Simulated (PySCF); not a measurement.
Gas-phase reaction: SnO + 2 H + F2 → SnH2F2 + O

Computed with PySCF (xtb for GFN2) and rigid-rotor harmonic-oscillator thermochemistry at 1 bar. † marks an energy on the PBE0/def2-TZVP geometry and frequencies; other levels use their own. CCSD(T) freezes the core. Open shells (unrestricted): H (multiplicity 2), O (multiplicity 3, electronic degeneracy 9); the rest are closed-shell singlets. GFN2 has no spin-polarisation term. Spin-orbit splitting is ignored; it lowers the true energy and changes the entropy of O. B3LYP is the form with VWN-RPA correlation. Sn: scalar-relativistic def2 core potential, no spin-orbit coupling. SnH2F2: computed as isolated molecules; such fragments, hydroxides, amides, oligomers or adducts are transient or little studied in the gas. CCSD(T) isn't extrapolated to the basis-set limit; its ΔH°(298 K) is -692.9 kJ in def2-SVP and -697.0 kJ in def2-TZVPP. The harmonic model lacks anharmonicity and excited electronic states, which grow with temperature; levels with a mode under 35 cm⁻¹ are left out. Warning, large T1 diagnostic: SnO (CCSD(T)/def2-TZVPP†).

```csv
level,"ΔE electronic, kJ","ΔH°(298 K), kJ","ΔS°(298 K), J/K","ΔG°(1600 K), kJ"
B3LYP/def2-TZVP†,-705,-680,-209,-340
CCSD(T)/def2-TZVPP†,-722,-697,-209,-356
GFN2-xTB,-234,-215,-198,102
HF/def2-TZVP†,-949,-924,-209,-583
PBE/def2-TZVP†,-618,-593,-209,-252
PBE0/def2-QZVP†,-723,-698,-209,-358
PBE0/def2-TZVP,-717,-693,-209,-352
r2SCAN/def2-TZVP†,-713,-688,-209,-348
```
ΔH° is lowest at HF/def2-TZVP† and highest at GFN2-xTB. No reference value is set beside these.
